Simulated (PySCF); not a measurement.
Gas-phase reaction: 2 SnHCl + 3 HF = SnHF3 + 4 H + SnCl2

Computed with PySCF (xtb for GFN2) and rigid-rotor harmonic-oscillator thermochemistry at 1 bar. † marks an energy on the PBE0/def2-TZVP geometry and frequencies; other levels use their own. CCSD(T) freezes the core. Open shells (unrestricted): H (multiplicity 2); the rest are closed-shell singlets. GFN2 has no spin-polarisation term. Sn: scalar-relativistic def2 core potential, no spin-orbit coupling. SnHCl, SnHF3: computed as isolated molecules; such fragments, hydroxides, amides, oligomers or adducts are transient or little studied in the gas. CCSD(T) isn't extrapolated to the basis-set limit.

CCSD(T)/def2-SVP† gives ΔH°(298 K) = 603 kJ.

Q: What do r2SCAN/def2-TZVP†, PBE/def2-SVP, GFN2-xTB give?

A: r2SCAN/def2-TZVP†: 577 kJ; PBE/def2-SVP: 563 kJ; GFN2-xTB: 875 kJ. For scale, ΔH°(298 K) is 603 kJ at this level, 613 kJ at ωB97M-V/def2-TZVP†, and runs from 436 to 875 kJ over the 18 levels computed.
